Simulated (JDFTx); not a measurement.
An input for a modified build of JDFTx (Co(111), CANDLE, water, 1 M KF; bohr, hartree) and the course of its log:

```
lattice \
  4.6946188891 2.3473094351 0.0000000000 \
  0.0000000000 4.0656592077 0.0000000000 \
  0.0000000000 0.0000000000 41.7629473542
coords-type Lattice
ion Co 0.0000000000 0.0000000000 -0.1376749190 0
ion Co 0.3333333333 0.3333333333 -0.0458916400 0
ion Co 0.6666666667 0.6666666667 0.0458916400 0
ion Co 0.0000000000 0.0000000000 0.1376749190 0
ion-species pseudo/co_pbe_v1.2.upf
elec-cutoff 20 100
elec-ex-corr gga-PBE
coulomb-interaction Slab 001
coulomb-truncation-embed 0 0 0
kpoint-folding 12 12 1
elec-smearing Fermi 0.004
elec-n-bands 48
spintype z-spin
elec-initial-magnetization 6.8 no
initial-magnetic-moments Co 1.7 1.7 1.7 1.7
electronic-scf nIterations 100 energyDiffThreshold 1e-08 mixFraction 0.3
fluid LinearPCM
pcm-variant CANDLE
fluid-solvent H2O
fluid-cation K+ 1
fluid-anion F- 1
fluid-minimize nIterations 400 knormThreshold 1e-09
wavefunction read vac.wfns
elec-initial-eigenvals vac.eigenvals
dump-name f0.$VAR
dump End State Ecomponents EigStats BandEigs Forces ElecDensity IonicPositions Fillings Kpoints Dtot FluidDebug BoundCharge FluidDensity
```

```
[one cycle in 5 is shown, and the last three; fluid-solver lines are left out]
	FillingsUpdate:  mu: -0.176981563  nElectrons: 68.000000  magneticMoment: [ Abs: 7.64865  Tot: +6.91831 ]
SCF: Cycle:  0   F: -594.750186063022284   dF: +1.716e-04   |Residual|: 5.473e-03   |deigs|: 1.114e-04
	FillingsUpdate:  mu: -0.176405216  nElectrons: 68.000000  magneticMoment: [ Abs: 7.64434  Tot: +6.91775 ]
SCF: Cycle:  5   F: -594.750021859795652   dF: +1.835e-04   |Residual|: 9.077e-03   |deigs|: 8.310e-04
	FillingsUpdate:  mu: -0.175791887  nElectrons: 68.000000  magneticMoment: [ Abs: 7.64601  Tot: +6.91731 ]
SCF: Cycle: 10   F: -594.750349823834085   dF: -1.376e-04   |Residual|: 3.491e-03   |deigs|: 1.984e-03
	FillingsUpdate:  mu: -0.174710431  nElectrons: 68.000000  magneticMoment: [ Abs: 7.64610  Tot: +6.91719 ]
SCF: Cycle: 15   F: -594.748865126171495   dF: +1.492e-03   |Residual|: 2.222e-02   |deigs|: 1.847e-03
	FillingsUpdate:  mu: -0.174446971  nElectrons: 68.000000  magneticMoment: [ Abs: 7.64650  Tot: +6.91731 ]
SCF: Cycle: 20   F: -594.750118153880862   dF: -1.584e-03   |Residual|: 9.719e-03   |deigs|: 3.126e-03
	FillingsUpdate:  mu: -0.173007867  nElectrons: 68.000000  magneticMoment: [ Abs: 7.64675  Tot: +6.91734 ]
SCF: Cycle: 25   F: -594.749935550588475   dF: +4.115e-04   |Residual|: 8.194e-03   |deigs|: 2.211e-03
	FillingsUpdate:  mu: -0.175004153  nElectrons: 68.000000  magneticMoment: [ Abs: 7.64707  Tot: +6.91747 ]
SCF: Cycle: 30   F: -594.750352916945644   dF: -6.518e-04   |Residual|: 3.639e-03   |deigs|: 2.562e-03
	FillingsUpdate:  mu: -0.172688887  nElectrons: 68.000000  magneticMoment: [ Abs: 7.64756  Tot: +6.91778 ]
SCF: Cycle: 35   F: -594.750016529273239   dF: +3.067e-04   |Residual|: 6.430e-03   |deigs|: 3.205e-03
	FillingsUpdate:  mu: -0.174861023  nElectrons: 68.000000  magneticMoment: [ Abs: 7.64718  Tot: +6.91752 ]
SCF: Cycle: 40   F: -594.749084280686475   dF: -3.090e-03   |Residual|: 2.006e-02   |deigs|: 2.034e-03
	FillingsUpdate:  mu: -0.176078760  nElectrons: 68.000000  magneticMoment: [ Abs: 7.64567  Tot: +6.91678 ]
SCF: Cycle: 45   F: -594.750239140283838   dF: +3.681e-05   |Residual|: 8.466e-03   |deigs|: 1.726e-03
	FillingsUpdate:  mu: -0.174553161  nElectrons: 68.000000  magneticMoment: [ Abs: 7.64660  Tot: +6.91718 ]
SCF: Cycle: 50   F: -594.750333778172376   dF: +3.845e-05   |Residual|: 3.016e-03   |deigs|: 1.230e-03
	FillingsUpdate:  mu: -0.172793996  nElectrons: 68.000000  magneticMoment: [ Abs: 7.64644  Tot: +6.91723 ]
SCF: Cycle: 55   F: -594.749925335729927   dF: +2.524e-04   |Residual|: 9.899e-03   |deigs|: 2.435e-03
	FillingsUpdate:  mu: -0.178169853  nElectrons: 68.000000  magneticMoment: [ Abs: 7.64739  Tot: +6.91782 ]
SCF: Cycle: 60   F: -594.749926437135173   dF: +3.353e-04   |Residual|: 9.243e-03   |deigs|: 4.044e-03
	FillingsUpdate:  mu: -0.174010137  nElectrons: 68.000000  magneticMoment: [ Abs: 7.64737  Tot: +6.91791 ]
SCF: Cycle: 65   F: -594.750334769791834   dF: +8.021e-06   |Residual|: 2.324e-03   |deigs|: 2.077e-04
	FillingsUpdate:  mu: -0.176161120  nElectrons: 68.000000  magneticMoment: [ Abs: 7.64731  Tot: +6.91770 ]
SCF: Cycle: 70   F: -594.750102808667975   dF: +1.184e-04   |Residual|: 9.141e-03   |deigs|: 2.396e-03
	FillingsUpdate:  mu: -0.173964373  nElectrons: 68.000000  magneticMoment: [ Abs: 7.64707  Tot: +6.91753 ]
SCF: Cycle: 75   F: -594.750015832855070   dF: +3.549e-04   |Residual|: 8.674e-03   |deigs|: 7.717e-04
	FillingsUpdate:  mu: -0.175302545  nElectrons: 68.000000  magneticMoment: [ Abs: 7.64728  Tot: +6.91761 ]
SCF: Cycle: 80   F: -594.750228775135383   dF: -2.476e-04   |Residual|: 7.909e-03   |deigs|: 2.999e-03
	FillingsUpdate:  mu: -0.175829234  nElectrons: 68.000000  magneticMoment: [ Abs: 7.64711  Tot: +6.91751 ]
SCF: Cycle: 85   F: -594.750300077467386   dF: +3.540e-05   |Residual|: 3.685e-03   |deigs|: 1.264e-03
	FillingsUpdate:  mu: -0.174181696  nElectrons: 68.000000  magneticMoment: [ Abs: 7.64780  Tot: +6.91800 ]
SCF: Cycle: 90   F: -594.750259221185161   dF: -1.496e-04   |Residual|: 6.671e-03   |deigs|: 7.679e-04
	FillingsUpdate:  mu: -0.172788971  nElectrons: 68.000000  magneticMoment: [ Abs: 7.64766  Tot: +6.91781 ]
SCF: Cycle: 95   F: -594.749661656747776   dF: +5.985e-04   |Residual|: 9.376e-03   |deigs|: 1.423e-03
	FillingsUpdate:  mu: -0.174360932  nElectrons: 68.000000  magneticMoment: [ Abs: 7.64755  Tot: +6.91777 ]
SCF: Cycle: 97   F: -594.750357774236477   dF: -7.913e-05   |Residual|: 3.319e-03   |deigs|: 1.110e-03
	FillingsUpdate:  mu: -0.173690943  nElectrons: 68.000000  magneticMoment: [ Abs: 7.64731  Tot: +6.91762 ]
SCF: Cycle: 98   F: -594.749976954019530   dF: +3.808e-04   |Residual|: 8.703e-03   |deigs|: 7.165e-04
	FillingsUpdate:  mu: -0.175908512  nElectrons: 68.000000  magneticMoment: [ Abs: 7.64760  Tot: +6.91785 ]
SCF: Cycle: 99   F: -594.750062846790570   dF: -8.589e-05   |Residual|: 1.043e-02   |deigs|: 2.196e-03
SCF: None of the convergence criteria satisfied after 100 iterations.
IonicMinimize: Iter:   0  F: -594.750062846790570  |grad|_K:  0.000e+00
IonicMinimize: Converged (|grad|_K<1.000000e-04).
```

This run gave no converged result. The electronic loop ended without meeting its threshold, so the last energy, levels and forces aren't results.
